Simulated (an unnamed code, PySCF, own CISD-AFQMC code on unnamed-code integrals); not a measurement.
Isomers of H2OSi. All species are isolated molecules in the gas phase. One relaxed conformer stands for each flexible species; it need not be the lowest. Strings in code marks are SMILES.

Quantity: electronic energy of isomers of H2OSi relative to `O=[SiH2]`, in kJ/mol. The restricted reference of `O[SiH]` is unstable towards unrestricted orbitals. AFQMC values (own CISD-AFQMC code on the unnamed code integrals) carry a statistical error of up to ±1.31 kJ/mol (one standard error) and the bias of the phaseless constraint.

Level 1: composite: frozen-core CCSD(T) with HF/cc-pV5Z and the correlation energy extrapolated as X^-3 from cc-pVQZ and cc-pV5Z, plus phaseless AFQMC minus CCSD(T) in cc-pVDZ // PBE0-D3(BJ)/def2-TZVP (unnamed code)
Level 2: HSE06/cc-pVTZ // PBE0-D3(BJ)/def2-TZVP (unnamed code)
Level 3: frozen-core MP2/6-31G* // PBE0-D3(BJ)/def2-TZVP (PySCF)
Level 4: HF/3-21G // PBE0-D3(BJ)/def2-TZVP (PySCF)

| species | level 2 | level 3 | level 4 |
|---|---|---|---|
| `O[SiH]` (H–O–Si–H torsion 0°) | -16.61 | 22.86 | -109.8 |

Task: What does level 1 give for each?

Result: 
- `O[SiH]` (H–O–Si–H torsion 0°): -1.12
